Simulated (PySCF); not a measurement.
Gas-phase reaction: 3 HSiNH2 + 3 SiH4 → 3 NH3 + 2 c-Si3H6

Method: PySCF energies (xtb for GFN2) plus ideal-gas RRHO corrections (1 bar). † marks an energy on the PBE0/def2-TZVP geometry and frequencies; other levels use their own. CCSD(T) freezes the core. 6-31G* has spherical d functions here. All species are closed-shell singlets. B3LYP is the form with VWN-RPA correlation. HSiNH2, c-Si3H6: computed as isolated molecules; such fragments, hydroxides, amides, oligomers or adducts are transient or little studied in the gas. CCSD(T) isn't extrapolated to the basis-set limit; its ΔH°(298 K) is 22.0 kJ in def2-SVP and -20.4 kJ in def2-TZVPP. The harmonic model lacks anharmonicity and excited electronic states, which grow with temperature; levels with a mode under 35 cm⁻¹ are left out. Internal rotation in HSiNH2 is treated as a harmonic vibration of one conformer, which makes the entropy rough.

```tsv
level	ΔE electronic, kJ	ΔH°(298 K), kJ	ΔS°(298 K), J/K	ΔG°(1400 K), kJ
B3LYP/6-31G*	10	35	-164	239
BLYP/def2-TZVP†	18	43	-158	236
CCSD(T)/def2-SVP†	-3	22	-158	215
GFN2-xTB	317	344	-154	540
HF/6-31G*	57	85	-176	306
M06-2X/def2-TZVP†	-19	5	-158	199
PBE/def2-SVP	-90	-67	-155	124
PBE/def2-TZVP†	-119	-94	-158	99
PBE0/def2-QZVP†	-131	-106	-158	87
```
ΔH° is lowest at PBE0/def2-QZVP† and highest at GFN2-xTB. No reference value is set beside these.
